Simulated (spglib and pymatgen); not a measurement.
```
CELL_PARAMETERS angstrom
      5.70465     0.00000     0.00000
      0.00000     3.39895     0.00000
      0.00000     0.00000    10.79400
ATOMIC_POSITIONS crystal
  Dy 0.58520 0.25000 0.36243
  Dy 0.41480 0.75000 0.63757
  Dy 0.91480 0.75000 0.86243
  Dy 0.08520 0.25000 0.13757
  Mo 0.90302 0.25000 0.60928
  Mo 0.09698 0.75000 0.39072
  Mo 0.59698 0.75000 0.10928
  Mo 0.40302 0.25000 0.89072
  C  0.65931 0.25000 0.74705
  C  0.34069 0.75000 0.25295
  C  0.84069 0.75000 0.24705
  C  0.15931 0.25000 0.75295
  C  0.22356 0.25000 0.48443
  C  0.77644 0.75000 0.51557
  C  0.27644 0.75000 0.98443
  C  0.72356 0.25000 0.01557
```

**Question.** Give it as an XYZ file.

**Answer.** 
```xyz
16
Lattice="5.7046 0.0000 0.0000 0.0000 3.3990 0.0000 0.0000 0.0000 10.7940" Properties=species:S:1:pos:R:3 pbc="T T T"
Dy     3.3384     0.8497     3.9121
Dy     2.3663     2.5492     6.8819
Dy     5.2186     2.5492     9.3091
Dy     0.4860     0.8497     1.4849
Mo     5.1514     0.8497     6.5766
Mo     0.5532     2.5492     4.2174
Mo     3.4056     2.5492     1.1796
Mo     2.2991     0.8497     9.6144
C      3.7611     0.8497     8.0637
C      1.9435     2.5492     2.7303
C      4.7958     2.5492     2.6667
C      0.9088     0.8497     8.1273
C      1.2753     0.8497     5.2289
C      4.4293     2.5492     5.5651
C      1.5770     2.5492    10.6259
C      4.1277     0.8497     0.1681
```

The structure is the DFT-relaxed one (GGA, GGA+U or r2SCAN) of Materials Project entry mp-1189253. (spglib and pymatgen; tolerance 0.01 Å.)
